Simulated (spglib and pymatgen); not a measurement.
MnInO3: one structure

The cell below is in an arbitrary setting: basis, origin, orientation and order of atoms are not standard.

```
MnInO3
1.0
   -1.73104     2.99824    11.82544
   -5.19311     2.99824    11.82544
    3.46207     0.00000    11.82544
In Mn O
2 2 6
Cartesian
 -2.98713   3.29540  13.78089
 -2.98713   3.29540  19.69361
 -1.25606   2.29596  16.73725
  0.47496   1.29656  10.82453
  0.47496   1.29656  12.78129
  0.47494   3.29540  22.64997
 -2.98710   5.29420  30.51945
 -2.98713   3.29540  16.73725
 -1.25606   2.29596  14.78050
 -4.71815   4.29480  20.69322
```

### Question
Determine the space group and list the independent atoms.

### Answer
Hexagonal, point group 6/mmm, Pearson symbol hP10; the primitive cell holds 10 atoms. Sites, in one of the equivalent choices of origin:

Space group P6₃/mmc (No. 194); a = 3.462 Å, b = 3.462 Å, c = 11.825 Å, α = 90.00°, β = 90.00°, γ = 120.00°

| atom | site | symmetry | x | y | z |
|---|---|---|---|---|---|
| Mn | 2d | -6m2 | 0.6667 | 0.3333 | 0.2500 |
| In | 2a | -3m. | 0.0000 | 0.0000 | 0.0000 |
| O | 4f | 3m. | 0.6667 | 0.3333 | 0.0845 |
| O | 2b | -6m2 | 0.0000 | 0.0000 | 0.2500 |

Coordinates from mp-550807 of the Materials Project (computed, not measured). Analysis: spglib and pymatgen, 0.01 Å.
